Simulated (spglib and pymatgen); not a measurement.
Nb₅SiB₂ in I4/mcm

```cif
data_B8Nb20Si4
_chemical_formula_sum 'Nb20 Si4 B8'
_space_group_name_H-M_alt 'I4/mcm'
_space_group_IT_number 140
_space_group_name_Hall '-I 4 2c'
_cell_length_a 6.27016
_cell_length_b 6.27016
_cell_length_c 11.68040
_cell_angle_alpha 90.000
_cell_angle_beta 90.000
_cell_angle_gamma 90.000
loop_
_atom_site_label
_atom_site_type_symbol
_atom_site_symmetry_multiplicity
_atom_site_Wyckoff_symbol
_atom_site_fract_x
_atom_site_fract_y
_atom_site_fract_z
_atom_site_occupancy
Nb1 Nb 4 c 0.00000 0.00000 0.00000 1
Nb2 Nb 16 l 0.33064 0.16936 0.13785 1
Si1 Si 4 a 0.00000 0.00000 0.25000 1
B1 B 8 h 0.11199 0.38801 0.00000 1
```

Problem. How many optical modes are there at Γ, of which symmetry, and which show in IR and Raman spectra?

Solution. Point group 4/mmm, 16 atoms in the primitive cell, 48 modes. Γ = 3A1g + 3A2g + 2B1g + 3B2g + 5Eg + 2A1u + 5A2u + 3B1u + B2u + 8Eu. Acoustic: A2u + Eu. IR active: 4A2u + 7Eu. Raman active: 3A1g + 2B1g + 3B2g + 5Eg. Silent: 3A2g + 2A1u + 3B1u + B2u. (Labels as in phonopy's character tables, standard setting.)

Problem. Can this crystal be polar, piezoelectric or chiral, and how many independent tensor components has it?

Solution. 
| Quantity | Value |
|---|---|
| Point group | 4/mmm |
| Centre of inversion | yes |
| Chiral (Sohncke) group | no |
| Spontaneous polarisation | forbidden |
| Dielectric tensor | 2 independent; non-zero ε11, ε22, ε33 |
| Piezoelectric tensor | all zero |
| Elastic tensor | 6 independent; non-zero C11, C12, C13, C22, C23, C33, C44, C55, C66 |

(Cartesian frame: a along x, b in the xy plane; Voigt indices.)

Coordinates from mp-1209930 of the Materials Project (computed, not measured). (spglib and pymatgen; tolerance 0.01 Å.)
